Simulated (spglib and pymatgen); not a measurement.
Simulated powder pattern, Cu Kα1, λ = 1.54056 Å (kinematic, ideal powder, no thermal factors, no anomalous dispersion; the 14 strongest lines at most, above 1 %, up to 2θ = 90°):

```csv
2θ (°),I/Imax (%)
29.11,15
35.22,79
36.02,100
36.36,65
46.59,25
52.11,20
55.64,21
56.13,7.9
60.34,11
64.24,9.3
65.20,11
68.74,10
70.56,7.6
72.53,17
```

### Question
Which structure gives this pattern?
A. Zr5Sn3Se, P6₃/mcm (No. 193), a = b = 8.6222 Å, c = 6.0589 Å, α = β = 90.00°, γ = 120.00°
B. Zr5GeSb3, P6₃/mcm (No. 193), a = b = 8.6614 Å, c = 5.8772 Å, α = β = 90.00°, γ = 120.00°
C. Zr3Ni3Sb4, I-43d (No. 220), a = b = c = 9.0926 Å, α = β = γ = 90.00°
D. Zr5Sb3Se, P6₃/mcm (No. 193), a = b = 8.5516 Å, c = 6.1312 Å, α = β = 90.00°, γ = 120.00°

### Answer
D, Zr5Sb3Se, P6₃/mcm (No. 193), a = b = 8.5516 Å, c = 6.1312 Å, α = β = 90.00°, γ = 120.00°

Other candidates: Zr5GeSb3, DFT-relaxed, Materials Project mp-1189075; Zr5Sn3Se, DFT-relaxed, Materials Project mp-1190294; Zr3Ni3Sb4, DFT-relaxed, Materials Project mp-17926.

The structure is the DFT-relaxed one (GGA, GGA+U or r2SCAN) of Materials Project entry mp-1106288. By spglib and pymatgen, symprec 0.01 Å.
